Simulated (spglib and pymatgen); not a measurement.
Space group P6₃ (No. 173); a = b = 9.7932 Å, c = 6.2368 Å, α = β = 90.00°, γ = 120.00°

```
atom  site  symmetry       x       y       z
----  ----  --------  ------  ------  ------
Sm      6c         1  0.3763  0.2269  0.2284
Al      2b       3..  0.3333  0.6667  0.1536
Fe      2a       3..  0.0000  0.0000  0.0547
S       6c         1  0.0950  0.2304  0.3170
S       6c         1  0.0939  0.5746  0.0020
S       2b       3..  0.6667  0.3333  0.0134
```

**Question.** List the strongest reflections for Cu Kα radiation (λ = 1.54184 Å).

**Answer.** Simulated powder pattern, Cu Kα, λ = 1.54184 Å (kinematic, ideal powder, no thermal factors, no anomalous dispersion; the 30 strongest lines at most, above 1 %, up to 2θ = 90°):

| 2θ (°) | d (Å) | I/Imax (%) | hkl |
|---|---|---|---|
| 10.43 | 8.481 | 12 | (1 0 -1 0) |
| 17.65 | 5.025 | 46 | (1 0 -1 1) |
| 20.95 | 4.241 | 11 | (2 0 -2 0) |
| 23.09 | 3.851 | 24 | (1 1 -2 1) |
| 25.40 | 3.507 | 100 | (2 0 -2 1) |
| 27.83 | 3.206 | 35 | (1 2 -3 0)+(2 1 -3 0) |
| 28.63 | 3.118 | 16 | (0002) |
| 31.38 | 2.851 | 13 | (1 2 -3 1)+(2 1 -3 1) |
| 34.09 | 2.630 | 20 | (1 1 -2 2) |
| 34.84 | 2.575 | 38 | (3 0 -3 1) |
| 35.74 | 2.512 | 40 | (2 0 -2 2) |
| 36.71 | 2.448 | 35 | (2 2 -4 0) |
| 38.26 | 2.352 | 15 | (1 3 -4 0)+(3 1 -4 0) |
| 40.35 | 2.235 | 37 | (1 2 -3 2)+(2 1 -3 2) |
| 41.01 | 2.201 | 31 | (3 1 -4 1)+(1 3 -4 1) |
| 43.19 | 2.094 | 7.8 | (3 0 -3 2) |
| 45.17 | 2.007 | 10 | (4 0 -4 1) |
| 47.20 | 1.926 | 11 | (2 2 -4 2) |
| 48.48 | 1.878 | 11 | (3 1 -4 2)+(1 3 -4 2) |
| 48.79 | 1.867 | 26 | (2 0 -2 3) |
| 49.04 | 1.857 | 16 | (3 2 -5 1)+(2 3 -5 1) |
| 49.23 | 1.851 | 8.1 | (4 1 -5 0)+(1 4 -5 0) |
| 51.51 | 1.774 | 24 | (1 4 -5 1)+(4 1 -5 1) |
| 59.33 | 1.558 | 9.2 | (3 1 -4 3)+(1 3 -4 3) |
| 65.73 | 1.421 | 8.4 | (3 2 -5 3)+(2 3 -5 3) |
| 67.13 | 1.394 | 8.1 | (3 4 -7 0)+(4 3 -7 0) |
| 67.79 | 1.382 | 9.4 | (1 4 -5 3)+(4 1 -5 3) |
| 68.56 | 1.369 | 12 | (5 1 -6 2)+(1 5 -6 2) |
| 74.55 | 1.273 | 11 | (3 4 -7 2)+(4 3 -7 2) |
| 75.00 | 1.266 | 13 | (1 6 -7 1)+(6 1 -7 1) |

Structure: Materials Project mp-1191233, relaxed with DFT. Analysis: spglib and pymatgen, 0.01 Å.
